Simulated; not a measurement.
## Moving the knobs of a GW run on WSO (2H monolayer (Janus))

Aim: change settings of a G0W0 run on WSO (2H monolayer (Janus)) and see what moves.

Main program and level: unnamed code; G0W0 on PBE, plane waves, PAW; PAW set soft_1.

## 1. Set-up

The cell holds 3 atoms: 1 W, 1 O and 1 S. Cell: a = 3.005 Å, b = 3.005 Å, c = 28.800 Å, α = 90.0°, β = 90.0°, γ = 120.0°. Vacuum lies along c.

The structure was relaxed with PBE. The runs that relaxed it are not among those shown. Spin-orbit coupling is left out unless a step names it. The Coulomb interaction is cut off across the vacuum.

## 2. The base run: 6×6×1 mesh, 202 empty bands, screening to 54 eV, PAW set soft_1 files

Now the one-shot GW correction: screening in the RPA, then the self-energy of the levels asked for. This step takes PAW set soft_1 files.

input.yaml

```yaml
crystal:
  lattice:
    - [3.0054232082, 0.0, 0.0]
    - [-1.5027116041, 2.6027728474, 0.0]
    - [0.0, 0.0, 28.8]
  atoms:
    - { symbol: W, position: [0.3333333333, 0.6666666667, 0.5081420806] }
    - { symbol: O, position: [0.6666666667, 0.3333333333, 0.5486219072] }
    - { symbol: S, position: [0.6666666667, 0.3333333333, 0.4513780928] }
  periodic: [true, true, false]
kpoints:
  mp_grid: { grid: [6, 6, 1] }
hamiltonian:
  xc: pbe
  pseudopotentials: { kind: paw, paw: { folder: soft_1 } }
scf:
  occupations: { method: fixed }
gw:
  n_empty_bands: 202
  ecut_chi: 54.0
  qp_bands: [v2, c2]
  qp_kpoints: band_edges
  screening: { model: contour_deformation }
```

On the command line:

```sh
dft run input.yaml --threads 4 --pin off --max-ram 17510MiB --backend cpu --events-out ev --progress --plain --runs-dir out
```

Numbers of over 12 decimals in the logs are rounded to 6 here.

Log:

```text
Engine: dft, x86_64-unknown-linux-gnu
Pseudopotentials: kind: paw
Pseudopotential: W, paw, valence charge 14, recommended cutoff 420 eV (normal), soft_1/W.paw
Pseudopotential: O, paw, valence charge 6, recommended cutoff 420 eV (normal), soft_1/O.paw
Pseudopotential: S, paw, valence charge 6, recommended cutoff 420 eV (normal), soft_1/S.paw
Functional definition: PBE
  parameter kappa = 0.804
  parameter beta = 0.066725
  exchange = pbe_x(kappa = kappa, mu = beta*pi^2/3)
  correlation = pbe_c(beta = beta)
Crystal: 3 atoms, lattice volume = 225.286 Å³
Basis set: ecut = 420 eV, 4249 PW (Γ)
Bands: 17, of which v1, the nominal top of the filled ones, is band 13 counted from 1 (12 counted from 0)
Symmetry: 6 space group operations
Space group: P3m1 (ITA 156), of the structure as read, at distance tolerance 6.1e-5 Å
k-points: 7 of 36 (time reversal used)
Non-local potential: W, projectors of the file, l = 0: 3, l = 1: 2, l = 2: 2, l = 3: 1
Non-local potential: O, projectors of the file, l = 0: 2, l = 1: 2, l = 2: 1
Non-local potential: S, projectors of the file, l = 0: 2, l = 1: 2, l = 2: 1
PAW form: soft (Blöchl's): semilocal exchange-correlation on the pseudo side does not see the compensation charge
PAW one-centre angular grid: W, 590 points (default); XC on 64 Gauss nodes
PAW one-centre angular grid: O, 110 points (default); XC on 64 Gauss nodes
PAW one-centre angular grid: S, 110 points (default); XC on 64 Gauss nodes
Initial density: superposition of atomic densities (neutral atoms: chi_scale 0, normalization atom)
Initial wavefunctions: pseudopotential atomic-orbital guess
Functional: x = pbe(κ = 0.804, μ = 0.219515), c = pbe(β = 0.066725)
SCF iter   1: F=—  HF=-11858.377556 eV  |F-HF|=—  |Δ(HF+E_count)|=         —  Δρ=5.16e-2  dr2=7.16e0  ethr=3.10e-3  ⟨swp⟩=7.6  Hψ=833  notcnv=0  defer=13
preconditioner: auto → none  [insulator: Δε(μ)=2.196 eV  Ē_g=11.083 eV  n_scr=16 (ndim 8)  ℏωp=10.5 eV  f_vac=0.775  ε∞_Penn≈1.9]
SCF iter   2: F=—  HF=-11860.434424 eV  |F-HF|=—  |Δ(HF+E_count)|=    2.06e0  Δρ=8.97e-2  dr2=4.61e1  ethr=3.10e-3  ⟨swp⟩=7.3  Hψ=540  notcnv=0  defer=14  recentre
SCF iter   3: F=—  HF=-11857.542687 eV  |F-HF|=—  |Δ(HF+E_count)|=    2.89e0  Δρ=2.93e-2  dr2=5.72e0  ethr=3.10e-3  ⟨swp⟩=6.1  Hψ=510  notcnv=0  defer=13
SCF iter   4: F=—  HF=-11856.846927 eV  |F-HF|=—  |Δ(HF+E_count)|=   6.96e-1  Δρ=1.31e-2  dr2=4.46e-1  ethr=3.10e-3  ⟨swp⟩=4.6  Hψ=303  notcnv=0  defer=12
SCF iter   5: F=—  HF=-11856.784390 eV  |F-HF|=—  |Δ(HF+E_count)|=   6.25e-2  Δρ=7.75e-3  dr2=4.76e-2  ethr=1.72e-3  ⟨swp⟩=3.7  Hψ=302  notcnv=0  defer=13
SCF iter   6: F=—  HF=-11856.780408 eV  |F-HF|=—  |Δ(HF+E_count)|=   3.98e-3  Δρ=9.47e-4  dr2=6.72e-3  ethr=1.83e-4  ⟨swp⟩=3.9  Hψ=277  notcnv=0  defer=14
[...]
SCF iter  12: F=-11856.779041 eV  HF=-11856.779041 eV  |F-HF|=4.40e-8  |Δ(HF+E_count)|=   2.30e-8  Δρ=1.73e-6  dr2=4.52e-8  ethr=3.85e-10  ⟨swp⟩=12.7  Hψ=782  notcnv=0
SCF 1 converged in 12 iterations: F = -11856.779041 eV  dr2 = 4.52e-8
[...]
NSCF: frozen V_eff on 7 k-points
G₀W₀ screening: q 1/7
[... further progress lines ...]
SCF converged after 12 iterations
Free energy (F): -11856.779041 eV
Harris-Foulkes:  -11856.779041 eV  (|F-HF|=4.40e-8)
Internal energy: -11856.779041 eV  (E = F + TS)
E sigma→0 (E₀):  -11856.779041 eV
Fermi energy:    -5.611183 eV
--- Per-component energies (eV) ---
  E_band       = -655.952373
  E_kinetic    = 694.722629
  E_local      = -47820.854566  (includes V_loc(G=0)·N_el)
  E_nonlocal   = 61.333743
  E_hartree    = 23513.826042
  E_xc         = -427.848816
  E_vxc        = -404.999109  (∫ρ·V_xc dr)
  E_paw        = -9348.069455  (= ΣΔE_a)
  E_vpaw       = -213.811859  (= ΣTr[D̂ρ^β])
  E_aug_tail   = 0.000891  (compensation charges beyond the density's cutoff)
  E_ewald      = 21470.110490
  E_smearing   = -0.000000  (= −TS)
  E_closure    = -0.000000  (closes the sum)
  Σ components = -11856.779041   (vs F -11856.779041, Δ=0.00e0)
--- Band table (eV; the first three rows and the last of 7) ---
  k-point 0: bands = [... 9 lower, -9.1025, -7.8373, -7.8373, -5.6112, -3.2735, -3.2735, -2.7457, -2.7457]
  k-point 1: bands = [... 9 lower, -9.4380, -8.3977, -8.1494, -6.1939, -3.5708, -3.3060, -3.0152, -2.1725]
  k-point 2: bands = [... 9 lower, -10.5802, -8.5974, -8.1272, -7.1536, -3.5075, -3.1008, -2.2908, -1.2633]
  k-point 6: bands = [... 9 lower, -10.6434, -9.8195, -8.8183, -6.5574, -4.0578, -2.4784, -1.6220, -0.8720]
--- G₀W₀: contour deformation, 7 samples at zero and on the imaginary axis and 2 off it, 36 q-points, 202 empty bands' worth ---
  eigenvalues of the whole cell's RPA ε∞ on this k-mesh (on a slab, of 1 + 4πα/V) = 1.1442, 3.2561, 3.2561; static W/v taken at q = 0 is 0.516609
  gw.qp_kpoints: band_edges: 7 of 7 stored k-points solved, in 1 pass; an edge of the gap read off the rows below is read off those points alone
    ik  band        ε_KS         Σx   Σc(E_QP)       V_xc       Z   E_QP_lin       E_QP  E_QP is
     0    12     -7.8373   -21.0715     2.0619   -18.9123  0.7372    -7.9346    -7.9344  root
     0    13     -5.6112   -20.7834     1.4808   -19.3022  0.7402    -5.6115    -5.6115  root
     0    14     -3.2735   -16.6366    -3.6026   -21.2758  0.7375    -2.2067    -2.2369  root
     0    15     -3.2735   -16.6366    -3.6026   -21.2758  0.7375    -2.2067    -2.2369  root
     1    12     -8.1494   -20.5167     2.0834   -18.2874  0.7362    -8.2956    -8.2952  root
     1    13     -6.1939   -21.4629     1.7810   -19.6680  0.7359    -6.2078    -6.2078  root
     1    14     -3.5708   -14.3206    -3.5338   -18.7585  0.7460    -2.6450    -2.6667  root
     1    15     -3.3060   -16.0769    -3.4926   -20.5564  0.7368    -2.2917    -2.3192  root
[...]
6    12     -8.8183   -22.6665     3.8723   -18.5406  0.7016    -9.0737    -9.0719  root
     6    13     -6.5574   -20.0562     1.1432   -18.8674  0.7459    -6.6029    -6.6029  root
     6    14     -4.0578   -16.2961    -3.4632   -20.6418  0.7453    -3.1562    -3.1753  root
     6    15     -2.4784   -13.5900    -4.1282   -18.6833  0.7372    -1.4815    -1.5133  root
```

Wall time 19 s (4 threads of Intel Xeon 6975P-C (Granite Rapids), shared host); peak memory 1.5 GiB.

Numbers from this step:

| Item | Value |
| --- | --- |
| bands summed | 215 |
| plane waves in the screening matrix | 197 |
| q-points in the mesh | 36 |
| G0W0 gap on the mesh | 2.436 eV |
| k of the valence top | 0, 0, 0 |
| k of the conduction bottom | 0.3333, 0.3333, 0 |
| starting gap on the mesh | 1.553 eV |
| Z at the valence top | 0.7402 |
| Z at the conduction bottom | 0.7453 |
| least direct G0W0 gap on the computed points | 3.375 eV |

The gap on the mesh goes from 1.55 eV to 2.44 eV, a correction of +0.88 eV. Between the two edge states, bare exchange in place of the xc potential would open the gap by 5.83 eV, and correlation takes back 4.94 eV.

## 3. Variant: frequency model

Changes to input.yaml since step 2:

```diff
@@ -22,2 +22,2 @@
   qp_kpoints: band_edges
-  screening: { model: contour_deformation }
+  screening: { model: godby_needs }
```

Log:

```text
[...]
Crystal: 3 atoms, lattice volume = 225.286 Å³
Basis set: ecut = 420 eV, 4249 PW (Γ)
Bands: 17, of which v1, the nominal top of the filled ones, is band 13 counted from 1 (12 counted from 0)
[... 1 set-up line left out ...]
[...]
k-points: 7 of 36 (time reversal used)
[...]
SCF iter   1: F=—  HF=-11858.377556 eV  |F-HF|=—  |Δ(HF+E_count)|=         —  Δρ=5.16e-2  dr2=7.16e0  ethr=3.10e-3  ⟨swp⟩=7.6  Hψ=833  notcnv=0  defer=13
[...]
SCF iter  12: F=-11856.779041 eV  HF=-11856.779041 eV  |F-HF|=4.40e-8  |Δ(HF+E_count)|=   2.30e-8  Δρ=1.73e-6  dr2=4.52e-8  ethr=3.85e-10  ⟨swp⟩=12.7  Hψ=782  notcnv=0
SCF 1 converged in 12 iterations: F = -11856.779041 eV  dr2 = 4.52e-8
[...]
NSCF: frozen V_eff on 7 k-points
G₀W₀ screening: q 1/7
[... further progress lines ...]
SCF converged after 12 iterations
Free energy (F): -11856.779041 eV
[...]
Internal energy: -11856.779041 eV  (E = F + TS)
E sigma→0 (E₀):  -11856.779041 eV
Fermi energy:    -5.611183 eV
[...]
--- Band table (eV; the first three rows and the last of 7) ---
  k-point 0: bands = [... 9 lower, -9.1025, -7.8373, -7.8373, -5.6112, -3.2735, -3.2735, -2.7457, -2.7457]
  k-point 1: bands = [... 9 lower, -9.4380, -8.3977, -8.1494, -6.1939, -3.5708, -3.3060, -3.0152, -2.1725]
  k-point 2: bands = [... 9 lower, -10.5802, -8.5974, -8.1272, -7.1536, -3.5075, -3.1008, -2.2908, -1.2633]
  k-point 6: bands = [... 9 lower, -10.6434, -9.8195, -8.8183, -6.5574, -4.0578, -2.4784, -1.6220, -0.8720]
--- G₀W₀: ω_p = 34.7557 eV, 36 q-points, 202 empty bands' worth ---
[...]
GN-PPA: 390814/1499749 pairs with Re ω̃² < 0 across q-mesh
[...]
0    12     -7.8373   -21.0715     2.0224   -18.9123  0.7901    -7.9741    -7.9740  root
     0    13     -5.6112   -20.7834     1.4691   -19.3022  0.7923    -5.6233    -5.6233  root
     0    14     -3.2735   -16.6366    -3.4997   -21.2758  0.7917    -2.1257    -2.1340  root
     0    15     -3.2735   -16.6366    -3.4997   -21.2758  0.7917    -2.1257    -2.1340  root
     1    12     -8.1494   -20.5167     2.0285   -18.2874  0.7900    -8.3504    -8.3501  root
     1    13     -6.1939   -21.4629     1.7577   -19.6680  0.7893    -6.2312    -6.2311  root
     1    14     -3.5708   -14.3206    -3.4615   -18.7585  0.7983    -2.5883    -2.5944  root
     1    15     -3.3060   -16.0769    -3.3859   -20.5564  0.7916    -2.2049    -2.2125  root
[...]
6    12     -8.8183   -22.6665     3.8035   -18.5406  0.7742    -9.1415    -9.1407  root
     6    13     -6.5574   -20.0562     1.0842   -18.8674  0.7952    -6.6620    -6.6619  root
     6    14     -4.0578   -16.2961    -3.3942   -20.6418  0.7995    -3.1010    -3.1063  root
     6    15     -2.4784   -13.5900    -4.0278   -18.6833  0.7971    -1.4048    -1.4130  root
```

It took 19 s on 4 threads; peak memory 1.5 GiB.

The G0W0 gap on the mesh is 2.517 eV.

Against the base:

```csv
setting,base,variant
frequency model,contour deformation,plasmon pole
```

```csv
quantity,variant,base
starting gap on the mesh,1.553,1.553
G0W0 gap on the mesh,2.517,2.436
least direct G0W0 gap on the computed points,3.489,3.375
Z at the valence top,0.792,0.740
Z at the conduction bottom,0.800,0.745
```

## 4. Outcome

```
base            : 2.44 eV, 19 s
frequency model : 2.52 eV, 19 s
```

**Reading.** Frequency model: the gap moves by +0.08 eV. All runs here use a coarse mesh and modest cutoffs; they test settings and are not final values. The mesh in the plane is coarse for a sheet; gap and any exciton binding can still move on denser ones. The many-body steps are scalar-relativistic: spin-orbit coupling is not in them.

[Paths, hosts, dates, memory and timing lines, banners, echoed tables and standing remarks are left out of the program output.]

[Logs are printed without paths, hosts, clocks, repeated set-up lines and the standing remarks that a program may print on its own settings, such as how far it seeks lower states.]

[Runs of the session that timed out or met a known fault of the program may be left out.]

[Cells called generated may have been cut or substituted from an entry of the Crystallography Open Database or the Materials Project.]

[Hosts, paths, dates, database ids (printed as entryN), source tags and the programs' standing remarks are cut or masked in the printed files.]
